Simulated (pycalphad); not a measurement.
Effect of Al content in Ce-Al

Computed with pycalphad from the COST 507 light-alloy database (1999), at 1 atm. The database dates from 1999; later assessments differ in places, in temperatures and in the compounds included. Amounts are mole fractions of atoms.

Q: One of these alloys has its liquidus at 954 K, its solidus at 857 K, and holds AL_CEND3L 0.91, fcc 0.09 at 510 K. Which?
A. Ce-5.39Al (wt.%)
B. Ce-13.92Al (wt.%)
C. Ce-66.9Al (wt.%)

A: A, Ce-5.39Al (wt.%). The others: Ce-13.92Al (wt.%), liquidus 1466, solidus 941; Ce-66.9Al (wt.%), liquidus 1284, solidus 897

Database names, with the compositions (at.%) that they take in these runs: AL_CEND3L: Ce 75 Al 25.
